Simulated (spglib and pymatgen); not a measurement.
**ScAg4 in I4/m**

Space group I4/m (No. 87); a = b = 6.6012 Å, c = 4.0832 Å, α = β = γ = 90.00°

```
atom  site  symmetry       x       y       z
----  ----  --------  ------  ------  ------
Sc      2a     4/m..  0.0000  0.0000  0.0000
Ag      8h       m..  0.1996  0.4004  0.0000
```

### Question
Expand the sites to the full conventional cell.

### Answer
10 atoms, in fractional coordinates:

| atom | x | y | z |
|---|---|---|---|
| Sc | 0.0000 | 0.0000 | 0.0000 |
| Sc | 0.5000 | 0.5000 | 0.5000 |
| Ag | 0.0996 | 0.6996 | 0.5000 |
| Ag | 0.1996 | 0.4004 | 0.0000 |
| Ag | 0.3004 | 0.0996 | 0.5000 |
| Ag | 0.4004 | 0.8004 | 0.0000 |
| Ag | 0.5996 | 0.1996 | 0.0000 |
| Ag | 0.6996 | 0.9004 | 0.5000 |
| Ag | 0.8004 | 0.5996 | 0.0000 |
| Ag | 0.9004 | 0.3004 | 0.5000 |

Structure: Materials Project mp-30354, relaxed with DFT. Worked out with spglib and pymatgen to 0.01 Å.
